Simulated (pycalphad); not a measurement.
Source of the numbers: pycalphad with the COST 507 light-alloy database (1999); pressure 1 atm. These are 1990s assessments: newer ones move some temperatures and phases. Phase fractions are per mole of atoms.

### Question
Give the equilibrium state of Cu-0.984Cr (wt.%) at 1125 K.

### Answer
FCC_A1, fraction 0.989, with 0.12 Cr wt.%; BCC_A2, fraction 0.011, with >99.99 Cr wt.%.

### Question
Give the equilibrium state of Cu-0.984Cr (wt.%) at 1350 K.

### Answer
```
T = 1350.00 K, P = 101325 Pa, N = 1 mol of atoms
G = -70678 J/mol, H = 39157 J/mol, S = 81.36 J/(mol K)  (SER reference)
chemical potentials (J/mol): Cu -70802, Cr -60497
phase             fraction      x(Cu)      x(Cr)
LIQUID              0.7058     0.9858     0.0142
FCC_A1              0.2942     0.9934     0.0066
```

FCC_A1 is fcc; BCC_A2 is bcc.
